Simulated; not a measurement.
This concerns the energy of one form of Be(PN2)2 over another. The value is E(A) − E(B), in meV per atom.

A: Be(PN2)2 (spinel, Fd-3m), 14 atoms in the cell; this is a structure built by hand that this text hasn't matched to a measured one, k-point mesh 8×8×8 on the run's own vectors.
```xyz
14
Lattice="0.0000 3.7811 3.7811 3.7811 0.0000 3.7811 3.7811 3.7811 0.0000" Properties=species:S:1:pos:R:3 pbc="T T T"
P      4.7264     4.7264     4.7264
P      2.8359     4.7264     2.8359
P      2.8359     2.8359     4.7264
P      4.7264     2.8359     2.8359
Be     1.8906     1.8906     1.8906
Be     0.0000     0.0000     0.0000
N      6.5455     6.5455     6.5455
N      4.7980     6.5455     4.7980
N      4.7980     4.7980     6.5455
N      6.5455     4.7980     4.7980
N      2.9074     2.9074     2.9074
N      4.6549     2.9074     4.6549
N      4.6549     4.6549     2.9074
N      2.9074     4.6549     4.6549
```

B: Be(PN2)2 (R-3), 42 atoms in the cell; this is a cell from a database of computed structures that this text hasn't matched to a measured one, k-point mesh 5×5×5 on the run's own vectors.
```
CELL_PARAMETERS angstrom
      6.39709     3.69336     2.80124
     -6.39709     3.69336     2.80124
      0.00000    -7.38672     2.80124
ATOMIC_POSITIONS crystal
  P  0.72301 0.89846 0.12998
  P  0.27699 0.10154 0.87002
  P  0.89846 0.12998 0.72301
  P  0.10154 0.87002 0.27699
  P  0.12998 0.72301 0.89846
  P  0.87002 0.27699 0.10154
  P  0.43066 0.20762 0.61324
  P  0.56934 0.79238 0.38676
  P  0.20762 0.61324 0.43066
  P  0.79238 0.38676 0.56934
  P  0.61324 0.43066 0.20762
  P  0.38676 0.56934 0.79238
  Be 0.05680 0.23192 0.46187
  Be 0.94320 0.76808 0.53813
  Be 0.23192 0.46187 0.05680
  Be 0.76808 0.53813 0.94320
  Be 0.46187 0.05680 0.23192
  Be 0.53813 0.94320 0.76808
  N  0.66452 0.36392 0.69733
  N  0.33548 0.63608 0.30267
  N  0.36392 0.69733 0.66452
  N  0.63608 0.30267 0.33548
  N  0.69733 0.66452 0.36392
  N  0.30267 0.33548 0.63608
  N  0.62514 0.66775 0.95254
  N  0.37486 0.33225 0.04746
  N  0.66775 0.95254 0.62514
  N  0.33225 0.04746 0.37486
  N  0.95254 0.62514 0.66775
  N  0.04746 0.37486 0.33225
  N  0.74844 0.41256 0.08669
  N  0.25156 0.58744 0.91331
  N  0.41256 0.08669 0.74844
  N  0.58744 0.91331 0.25156
  N  0.08669 0.74844 0.41256
  N  0.91331 0.25156 0.58744
  N  0.01904 0.71249 0.04284
  N  0.98096 0.28751 0.95716
  N  0.71249 0.04284 0.01904
  N  0.28751 0.95716 0.98096
  N  0.04284 0.01904 0.71249
  N  0.95716 0.98096 0.28751
```

All numbers come from an electronic-structure code, plane waves with PAW, the program's default PAW set, cutoff 420 eV, 500 eV for r2SCAN. The structures are at rest with PBE; other levels are single points on them. HSE06 runs on coarser k-point meshes, mended by the PBE difference between the two meshes. Neutral cells; Fermi-Dirac smearing of at most 0.05 eV in the solids, energies taken to zero width. The lattices are those relaxed with PBE, so at other levels the solids can be strained, which adds to the spread. Larger cells are relaxed from a start prepared with the learned potential CHGNet, on a coarser mesh till forces fall under 0.03 eV/Å, which some starts already meet. A dispersion term (D3(BJ), or D4 for r2SCAN) was computed beside these levels and is taken off wherever the name lacks it. No zero-point or thermal terms. No structure search was made; lower ones may exist. No phonons were computed, so the higher form may be unstable once its symmetry is let go.

Question: Predict the value from r2SCAN.

Answer: 259 meV/atom for A less B, so Be(PN2)2 (R-3) (B) lies lower.

Question: How does the value move with the functional?

Answer: 
```json
[
 {"Method": "HSE06", "value (meV/atom)": "233", "less r2SCAN": "-26"}
]
```

The levels shown span 26 meV/atom, from HSE06 (233) to r2SCAN (259).
